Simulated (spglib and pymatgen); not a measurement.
NbNO in P2₁/c

Space group P2₁/c (No. 14); a = 5.0254 Å, b = 5.0841 Å, c = 5.2446 Å, α = 90.00°, β = 99.62°, γ = 90.00°

```
atom  site  symmetry       x       y       z
----  ----  --------  ------  ------  ------
Nb      4e         1  0.2926  0.0475  0.2196
N       4e         1  0.5556  0.2548  0.0245
O       4e         1  0.0615  0.3231  0.3495
```

Question: Generate every atomic position in the conventional cell.

Answer: 12 atoms, in fractional coordinates:

```tsv
atom	x	y	z
Nb	0.2926	0.0475	0.2196
Nb	0.2926	0.4525	0.7196
Nb	0.7074	0.5475	0.2804
Nb	0.7074	0.9525	0.7804
N	0.4444	0.7452	0.9755
N	0.4444	0.7548	0.4755
N	0.5556	0.2452	0.5245
N	0.5556	0.2548	0.0245
O	0.0615	0.1769	0.8495
O	0.0615	0.3231	0.3495
O	0.9385	0.6769	0.6505
O	0.9385	0.8231	0.1505
```

Coordinates from mp-7596 of the Materials Project (computed, not measured). Analysis: spglib and pymatgen, 0.01 Å.
